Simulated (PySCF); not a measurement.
Positional isomers: benzothiophene cyano+boryl. Isolated molecules, 0 K electronic values unless said otherwise. One relaxed conformer stands for each flexible species; it need not be the lowest. Strings in code marks are SMILES.

Calculation: r2SCAN-D4/def2-TZVP // r2SCAN-D4/def2-SVP (PySCF 2.14.0). Excitations are Tamm–Dancoff values on a coarser integration grid. The basis has no diffuse functions, so Rydberg states are missing or too high.

```json
[
 {"species": "`Bc1c(C#N)ccc2sccc12`", "HOMO (eV)": "-6.39", "S1 excitation (TDA) (eV)": "?", "brightest of the four lowest singlets (TDA) (eV)": "4.89"},
 {"species": "`Bc1cc2cc(C#N)ccc2s1`", "HOMO (eV)": "?", "S1 excitation (TDA) (eV)": "3.46", "brightest of the four lowest singlets (TDA) (eV)": "4.73"},
 {"species": "`Bc1cc2ccc(C#N)cc2s1`", "HOMO (eV)": "-6.41", "S1 excitation (TDA) (eV)": "3.43", "brightest of the four lowest singlets (TDA) (eV)": "4.08"},
 {"species": "`N#Cc1ccc(B)c2sccc21`", "HOMO (eV)": "-6.33", "S1 excitation (TDA) (eV)": "3.10", "brightest of the four lowest singlets (TDA) (eV)": "?"}
]
```

Question: What belongs in the gaps?

Answer: 
- `Bc1c(C#N)ccc2sccc12`, S1 excitation (TDA) (eV): 3.30
- `Bc1cc2cc(C#N)ccc2s1`, HOMO (eV): -6.43
- `N#Cc1ccc(B)c2sccc21`, brightest of the four lowest singlets (TDA) (eV): 4.78
